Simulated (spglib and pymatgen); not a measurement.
**BaH$_{2}$O$_{2}$: one structure**

BaH2O2: monoclinic, a = 6.7809 Å, b = 7.8680 Å, c = 11.0825 Å, α = 90.00°, β = 122.37°, γ = 90.00°.

Compute d for (023) and (2 2 -1) and their interplanar angle.

d(023) = 2.445 Å, d(2 2 -1) = 2.516 Å, angle between normals 56.3°; both lie in the zone [-4 3 -2].

Give the spacings of the planes (011) and (233) and the angle between them.

d(011) = 6.023 Å, d(233) = 1.429 Å, angle between normals 27.9°; both lie in the zone [0 1 -1].

Compute d for (0 -1 2) and (223) and their interplanar angle.

d(0 -1 2) = 4.022 Å, d(223) = 1.563 Å, angle between normals 61.4°; both lie in the zone [-7 4 2].

The structure is the DFT-relaxed one (GGA, GGA+U or r2SCAN) of Materials Project entry mp-626973. Analysis: spglib and pymatgen, 0.01 Å.
